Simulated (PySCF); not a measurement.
Calculation: PBE-D3(BJ)/def2-TZVP // PBE0-D4/def2-TZVP in PySCF. Isolated molecules, 0 K electronic values unless said otherwise. One relaxed conformer stands for a flexible species; it need not be the lowest. Excitations are Tamm–Dancoff values on a coarser integration grid. The basis has no diffuse functions, so Rydberg states are missing or too high.

Reference species (SMILES): `OC(N)=C=O` (neutral, multiplicity 1).

- T1 excitation (TDA) = 2.47 eV
- S1 excitation (TDA) = 2.95 eV

Changed species: `O=C/N=C/O` (O–C–N–C torsion 34°, N–C–O–H torsion 2°).

Problem. Predict the effect on the T1 excitation (TDA) and S1 excitation (TDA).

Solution. the T1 excitation (TDA) rises by 0.96 eV, to 3.43 eV; the S1 excitation (TDA) rises by 0.88 eV, to 3.83 eV.
